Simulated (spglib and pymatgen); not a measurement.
Film: ZnNi3N, Pm-3m (No. 221), a = b = c = 3.7270 Å, α = β = γ = 90.00°.

Substrate: GaN, P6₃mc (No. 186), a = b = 3.1889 Å, c = 5.1924 Å, α = β = 90.00°, γ = 120.00°; face (100).

Question: How well do low-index faces of ZnNi3N match GaN (100)? Give a small common cell within about 3 % in length and 1 % in angle.

Answer: This is not unique; one that fits is lattice matching after Zur and McGill, cells up to 250 Å², about 3 % in length and 1 % in angle, strain as put on the film; geometry alone, chemistry at the interface ignored.

| film face | film meshes | substrate meshes | area (Å²) | side 1 (Å) | side 2 (Å) | angle (°) | strain 1 (%) | strain 2 (%) |
|---|---|---|---|---|---|---|---|---|
| (001) | 6 | 5 | 82.8 | 5.19 | 15.94 | 90.0 | -1.5 | +0.8 |
| (110) | 5 | 6 | 99.3 | 5.19 | 19.13 | 90.0 | -1.5 | +2.7 |
| (111) | 8 | 12 | 198.7 | 10.86 | 19.03 | 74.0 | +3.1 | +0.1 |
| (211) | 1 | 2 | 33.1 | 5.19 | 6.38 | 90.0 | -1.5 | -1.2 |

GaN: Coordinates from mp-804 of the Materials Project (computed, not measured).

The structure is the DFT-relaxed one (GGA, GGA+U or r2SCAN) of Materials Project entry mp-1069270. By spglib and pymatgen, symprec 0.01 Å.
